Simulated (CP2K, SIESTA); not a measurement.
A SIESTA input for a relaxation of cell and atoms of BiSb (P1, 2 atoms in the cell) (DFT, LDA PW92, numerical atomic orbitals TZP, PseudoDojo LDA standard norm-conserving potentials (rewritten from UPF to PSML)):

```
# files in the folder: Sb.psml Bi.psml (PseudoDojo LDA standard)
SystemName  BiSb
SystemLabel BiSb

NumberOfAtoms                2
NumberOfSpecies              2
%block ChemicalSpeciesLabel
  1 51 Sb
  2 83 Bi
%endblock ChemicalSpeciesLabel
LatticeConstant              1.0 Ang
%block LatticeVectors
     2.226295000    1.285352000    3.975150000
    -2.226295000    1.285352000    3.975150000
     0.000000000   -2.570704000    3.975150000
%endblock LatticeVectors
AtomicCoordinatesFormat      Fractional
%block AtomicCoordinatesAndAtomicSpecies
     0.750336000    0.799882000    0.775069000  1
     0.249651000    0.200105000    0.224918000  2
%endblock AtomicCoordinatesAndAtomicSpecies

XC.functional                LDA
XC.authors                   PW92
PAO.BasisSize                TZP
PAO.EnergyShift              0.005 Ry
MeshCutoff                   400 Ry
%block kgrid.MonkhorstPack
    6   0   0  0.0
    0   6   0  0.0
    0   0   6  0.0
%endblock kgrid.MonkhorstPack
OccupationFunction           MP
OccupationMPOrder            0
ElectronicTemperature        0.272 eV

MaxSCFIterations             150
SCF.Mixer.Method             Broyden
SCF.Mixer.Weight             0.25
SCF.Mixer.History            6
SCF.DM.Tolerance             1.0E-05
Diag.ParallelOverK           true
MD.TypeOfRun                 CG
MD.Steps                     40
MD.MaxForceTol               0.02 eV/Ang
MD.VariableCell              true
MD.MaxStressTol              0.05 GPa
WriteForces                  true
```

Translate this input to CP2K.

One input that does it (others would too):

```
&GLOBAL
  PROJECT scf
  RUN_TYPE CELL_OPT
  PRINT_LEVEL LOW
&END GLOBAL
&FORCE_EVAL
  METHOD Quickstep
  STRESS_TENSOR ANALYTICAL
  &DFT
    BASIS_SET_FILE_NAME BASIS_MOLOPT
    POTENTIAL_FILE_NAME GTH_POTENTIALS
    &QS
      METHOD GPW
      EPS_DEFAULT 1E-10
      EXTRAPOLATION USE_GUESS
    &END QS
    &MGRID
      CUTOFF 400
      REL_CUTOFF 50
      NGRIDS 5
    &END MGRID
    &SCF
      SCF_GUESS ATOMIC
      EPS_SCF 1E-7
      MAX_SCF 100
      ADDED_MOS 4
      &DIAGONALIZATION
        ALGORITHM STANDARD
      &END DIAGONALIZATION
      &MIXING
        METHOD BROYDEN_MIXING
        ALPHA 0.3
        NBUFFER 12
        BETA 1
      &END MIXING
      &SMEAR ON
        METHOD GAUSSIAN
        SIGMA [eV] 0.272
      &END SMEAR
    &END SCF
    &KPOINTS
      SCHEME MONKHORST-PACK 6 6 6
      GAMMA_CENTERED T
    &END KPOINTS
    &XC
      &XC_FUNCTIONAL PADE
      &END XC_FUNCTIONAL
    &END XC
    &PRINT
      &MO
        EIGENVALUES T
        OCCUPATION_NUMBERS T
        NDIGITS 8
        FILENAME mo
        &EACH
          QS_SCF 0
        &END EACH
        ADD_LAST NUMERIC
      &END MO
      &MULLIKEN OFF
      &END MULLIKEN
    &END PRINT
  &END DFT
  &SUBSYS
    &CELL
      ABC 4.73395600 4.73395540 4.73395619
      ALPHA_BETA_GAMMA 56.10522684 56.10523340 56.10522704
      PERIODIC XYZ
    &END CELL
    &COORD
      Sb       7.70989990     4.23350062     2.84374366
      Bi       2.30388992     1.10272701     0.82522864
    &END COORD
    &KIND Sb
      BASIS_SET DZVP-MOLOPT-SR-GTH
      POTENTIAL GTH-PADE-q5
    &END KIND
    &KIND Bi
      BASIS_SET DZVP-MOLOPT-SR-GTH
      POTENTIAL GTH-PADE-q5
    &END KIND
  &END SUBSYS
  &PRINT
    &FORCES ON
    &END FORCES
    &STRESS_TENSOR ON
    &END STRESS_TENSOR
  &END PRINT
&END FORCE_EVAL
&MOTION
  &CELL_OPT
    OPTIMIZER BFGS
    MAX_ITER 60
    MAX_FORCE 4E-4
    RMS_FORCE 3E-4
    EXTERNAL_PRESSURE [GPa] 0
    PRESSURE_TOLERANCE [bar] 200
  &END CELL_OPT
  &PRINT
    &CELL ON
    &END CELL
    &RESTART OFF
    &END RESTART
    &RESTART_HISTORY OFF
    &END RESTART_HISTORY
  &END PRINT
&END MOTION
```

Basis settings and potentials, where a program has them, do not carry over. This input uses DFT LDA (Pade form), GPW, DZVP-MOLOPT-SR-GTH basis, GTH-PADE potentials (GTH_POTENTIALS). LDA parametrisations can differ slightly between programs.

The starting cell comes from a database of computed structures (which also holds hypothetical and non-ambient phases and stackings), without a prior relaxation at this level. Its atoms were displaced at random from the sites of space group no. 160.
